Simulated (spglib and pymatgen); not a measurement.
## MnCr4CdSe8: one structure

An unreduced description of a crystal follows.

```
CELL_PARAMETERS angstrom
     -5.39430    -5.39430     0.00000
     -5.39430     5.39430     0.00000
    -10.78860    -5.39430    -5.39430
ATOMIC_POSITIONS crystal
  Cd 0.97560 0.54894 0.91552
  Cr 0.85165 0.92415 0.16510
  Cr 0.84997 0.92415 0.66594
  Cr 0.35081 0.92415 0.16510
  Cr 0.84997 0.42331 0.66594
  Mn 0.72560 0.29894 0.41552
  Se 0.13369 0.16291 0.14346
  Se 0.58957 0.16291 0.68758
  Se 0.55407 0.68945 0.19654
  Se 0.04545 0.16291 0.68758
  Se 0.67815 0.68945 0.63450
  Se 0.11611 0.68945 0.63450
  Se 0.55407 0.12741 0.19654
  Se 0.13369 0.70703 0.14346
```

Problem. What is the symmetry of this crystal? Give space group, standard cell and sites.

Solution. Cubic, point group -43m, Pearson symbol cF56; the primitive cell holds 14 atoms. Sites, in one of the equivalent choices of origin:

Space group F-43m (No. 216); a = b = c = 10.789 Å, α = β = γ = 90.00°

```csv
atom,site,symmetry,x,y,z
Mn,4b,-43m,0.5000,0.5000,0.5000
Cr,16e,.3m,0.8748,0.8748,0.8748
Cd,4c,-43m,0.2500,0.2500,0.2500
Se,16e,.3m,0.1095,0.1095,0.1095
Se,16e,.3m,0.6360,0.6360,0.6360
```

Structure: Materials Project mp-1221753, relaxed with DFT. (spglib and pymatgen; tolerance 0.01 Å.)
